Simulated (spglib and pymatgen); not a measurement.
## YCuSi₂Ni in I-4m2

```cif
data_Cu2Ni2Si4Y2
_chemical_formula_sum 'Y2 Si4 Cu2 Ni2'
_space_group_name_H-M_alt 'I-4m2'
_space_group_IT_number 119
_space_group_name_Hall 'I -4 -2'
_cell_length_a 3.98128
_cell_length_b 3.98128
_cell_length_c 9.80925
_cell_angle_alpha 90.000
_cell_angle_beta 90.000
_cell_angle_gamma 90.000
loop_
_atom_site_label
_atom_site_type_symbol
_atom_site_symmetry_multiplicity
_atom_site_Wyckoff_symbol
_atom_site_fract_x
_atom_site_fract_y
_atom_site_fract_z
_atom_site_occupancy
Y1 Y 2 a 0.00000 0.00000 0.00000 1
Si1 Si 4 e 0.00000 0.00000 0.37792 1
Cu1 Cu 2 d 0.50000 0.00000 0.25000 1
Ni1 Ni 2 c 0.00000 0.50000 0.25000 1
```

Task: Do the factor-group analysis of the Γ-point phonons.

Result: Point group -42m, 5 atoms in the primitive cell, 15 modes. Γ = A1 + 4B2 + 5E. Acoustic: B2 + E. IR active: 3B2 + 4E. Raman active: A1 + 3B2 + 4E. Silent: none. (Labels as in phonopy's character tables, standard setting.)

Structure: Materials Project mp-1215939, relaxed with DFT. Analysis: spglib and pymatgen, 0.01 Å.
